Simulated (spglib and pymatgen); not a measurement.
An unreduced description of a crystal follows.

```xyz
20
Lattice="4.1032 7.3715 2.4520 -3.3733 -1.6650 -4.8957 -6.5277 8.3860 1.6457" Properties=species:S:1:pos:R:3 pbc="T T T"
Ba    -7.4928     7.7299    -0.4101
Ba    -3.8611     6.4124    -2.4644
Ba    -5.9146     2.7119    -3.6840
Bi    -4.0033     7.8909     1.0240
Bi    -1.9581    11.5861     2.2511
Bi    -0.3527     6.5431    -1.0330
Bi    -2.3962     2.8615    -2.2660
K     -5.4441    11.3929     0.8257
O     -3.0577     9.7063     1.7280
O     -1.6797     1.7466    -0.4605
O     -2.1442     7.4812    -0.1177
O     -3.3434     0.9254    -2.8750
O      0.0937     5.6621     0.9040
O     -4.8023     6.0157     0.2673
O     -9.2110     6.6503    -2.7521
O     -6.4904     5.1825    -2.1825
O     -4.2562     3.3235    -1.1416
O     -7.0966    10.8268    -1.7363
O     -4.7673     8.8625    -0.7531
O     -1.5916     4.8302    -1.5419
```

**Question.** Determine the space group and list the independent atoms.

**Answer.** Orthorhombic, point group mm2, Pearson symbol oP20; the primitive cell holds 20 atoms. Sites, in one of the equivalent choices of origin:

Space group Pmm2 (No. 25); a = 6.174 Å, b = 8.751 Å, c = 6.250 Å, α = 90.00°, β = 90.00°, γ = 90.00°

```csv
atom,site,symmetry,x,y,z
K,1d,mm2,0.5000,0.5000,0.9966
Ba,1a,mm2,0.0000,0.0000,0.5045
Ba,1c,mm2,0.5000,0.0000,0.0019
Ba,1b,mm2,0.0000,0.5000,0.5006
Bi,2g,m..,0.0000,0.2525,0.0008
Bi,2h,m..,0.5000,0.2515,0.4996
O,1a,mm2,0.0000,0.0000,0.9632
O,1d,mm2,0.5000,0.5000,0.4573
O,1b,mm2,0.0000,0.5000,0.0433
O,1c,mm2,0.5000,0.0000,0.5459
O,4i,1,0.2466,0.2630,0.7384
O,4i,1,0.2502,0.2212,0.2581
```

Coordinates from mp-1223500 of the Materials Project (computed, not measured). Analysis: spglib and pymatgen, 0.01 Å.
